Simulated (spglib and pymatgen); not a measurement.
Space group Pnma (No. 62); a = 6.850 Å, b = 4.220 Å, c = 7.342 Å, α = 90.00°, β = 90.00°, γ = 90.00°

```
atom  site  symmetry       x       y       z
----  ----  --------  ------  ------  ------
Ho      4c       .m.  0.0017  0.7500  0.1902
Si      4c       .m.  0.2961  0.2500  0.1048
Rh      4c       .m.  0.1529  0.2500  0.4321
```

All Ho atoms are moved by 0.15 Å along [010], the rest is kept.

Give the symmetry of the changed crystal and its independent sites.

Orthorhombic, point group mm2 (order 4, from 8), Pearson symbol oP12. Sites in one of the equivalent settings:

Space group Pna2₁ (No. 33); a = 6.850 Å, b = 7.342 Å, c = 4.220 Å, α = β = γ = 90.00°

```json
[
 {"atom": "Ho", "site": "4a", "symmetry": "1", "x": "0.0017", "y": "0.1902", "z": "0.7145"},
 {"atom": "Si", "site": "4a", "symmetry": "1", "x": "0.2961", "y": "0.1048", "z": "0.2500"},
 {"atom": "Rh", "site": "4a", "symmetry": "1", "x": "0.1529", "y": "0.4321", "z": "0.2500"}
]
```

The structure is the DFT-relaxed one (GGA, GGA+U or r2SCAN) of Materials Project entry mp-20675. Analysis: spglib and pymatgen, 0.01 Å.
